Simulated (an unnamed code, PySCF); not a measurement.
Ways to break one bond of Cl[Si](Br)(Br)Br [tribromo(chloro)silane]:

A. Cl[Si](Br)(Br)Br [tribromo(chloro)silane] -> Br[Si](Br)Br + Cl atom
B. Cl[Si](Br)(Br)Br [tribromo(chloro)silane] -> Cl[Si](Br)Br + Br atom

Quantity: bond dissociation energy (enthalpy at 298 K, with B3LYP-D3(BJ) rigid-rotor harmonic-oscillator terms), kcal/mol. Geometries: B3LYP-D3(BJ)/def2-TZVP minima from the unnamed code. Frequencies are from the unnamed code or PySCF. Valence correlation only, unless marked. UHF or UKS for open shells. No spin-orbit coupling. The frozen core is the preceding noble-gas configuration, with the filled d and f shells of earlier blocks. No relativistic terms. Basis-set limits of correlation are two-point, X^-3; Hartree-Fock from the larger set.

```csv
,RI-HF/def2-QZVPP (unnamed code),HSE06-D4/def2-TZVPD (unnamed code + dftd4),B2PLYP-D4/def2-TZVPD (unnamed code + dftd4),"CCSD(T)/CBS(def2-TZVPP,def2-QZVPP) (unnamed code)"
A,77.2,103.3,102.2,107.5
B,64.6,90.9,89.1,93.9
```
